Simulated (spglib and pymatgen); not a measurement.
```cif
data_H36Al6Li18
_chemical_formula_sum 'Li18 Al6 H36'
_space_group_name_H-M_alt 'R-3 :H'
_space_group_IT_number 148
_space_group_name_Hall '-R 3'
_cell_length_a 7.95586
_cell_length_b 7.95586
_cell_length_c 9.38911
_cell_angle_alpha 90.000
_cell_angle_beta 90.000
_cell_angle_gamma 120.000
loop_
_atom_site_label
_atom_site_type_symbol
_atom_site_symmetry_multiplicity
_atom_site_Wyckoff_symbol
_atom_site_fract_x
_atom_site_fract_y
_atom_site_fract_z
_atom_site_occupancy
Li1 Li 18 f 0.04318 0.26837 0.20741 1
Al1 Al 3 b 0.00000 0.00000 0.50000 1
Al2 Al 3 a 0.00000 0.00000 0.00000 1
H1 H 18 f 0.18312 0.16017 0.11190 1
H2 H 18 f 0.02630 0.19531 0.40040 1
```

Question: Compute the powder pattern for neutron radiation (λ = 1.5401 Å).

Answer: Simulated powder pattern, neutron, λ = 1.5401 Å (kinematic, ideal powder, no thermal factors, coherent scattering alone; the 30 strongest lines at most, above 1 %, up to 2θ = 90°):

| 2θ (°) | d (Å) | I/Imax (%) | hkl |
|---|---|---|---|
| 22.32 | 3.978 | 11 | (1 1 -2 0) |
| 22.90 | 3.880 | 4.2 | (0 1 -1 2) |
| 28.49 | 3.130 | 8.3 | (0003) |
| 35.74 | 2.509 | 9.2 | (2 1 -3 1)+(3 -1 -2 1) |
| 39.18 | 2.297 | 32 | (3 0 -3 0) |
| 39.53 | 2.277 | 100 | (3 -2 -1 2)+(1 2 -3 2) |
| 40.56 | 2.222 | 62 | (1 0 -1 4) |
| 45.56 | 1.989 | 51 | (2 2 -4 0) |
| 46.78 | 1.940 | 9.9 | (0 2 -2 4) |
| 51.58 | 1.770 | 69 | (4 -1 -3 2)+(3 1 -4 2) |
| 52.42 | 1.744 | 47 | (2 1 -3 4)+(3 -1 -2 4) |
| 56.87 | 1.617 | 24 | (0 4 -4 2) |
| 58.96 | 1.565 | 17 | (0006) |
| 59.21 | 1.559 | 6.3 | (3 2 -5 1)+(5 -2 -3 1) |
| 61.62 | 1.504 | 31 | (1 4 -5 0)+(4 1 -5 0) |
| 61.87 | 1.498 | 34 | (5 -3 -2 2)+(2 3 -5 2) |
| 62.61 | 1.482 | 4.6 | (1 3 -4 4)+(4 -3 -1 4) |
| 63.85 | 1.456 | 28 | (1 1 -2 6)+(2 -1 -1 6) |
| 70.19 | 1.339 | 8.1 | (4 -1 -3 5)+(3 1 -4 5) |
| 71.01 | 1.326 | 12 | (3 3 -6 0) |
| 73.09 | 1.293 | 10 | (0 3 -3 6)+(3 0 -3 6) |
| 74.69 | 1.269 | 5.4 | (0 4 -4 5) |
| 75.72 | 1.255 | 11 | (4 2 -6 2)+(6 -2 -4 2) |
| 77.53 | 1.230 | 42 | (4 -2 -2 6)+(2 2 -4 6) |
| 80.78 | 1.188 | 37 | (0 5 -5 4) |
| 84.22 | 1.148 | 12 | (6 0 -6 0) |
| 85.11 | 1.139 | 21 | (2 4 -6 4)+(6 -4 -2 4) |
| 88.53 | 1.103 | 10 | (5 2 -7 0)+(2 5 -7 0) |
| 88.75 | 1.101 | 25 | (3 4 -7 2)+(7 -4 -3 2) |
| 89.41 | 1.095 | 62 | (6 -1 -5 4)+(5 1 -6 4) |

Coordinates from mp-31096 of the Materials Project (computed, not measured). Worked out with spglib and pymatgen to 0.01 Å.
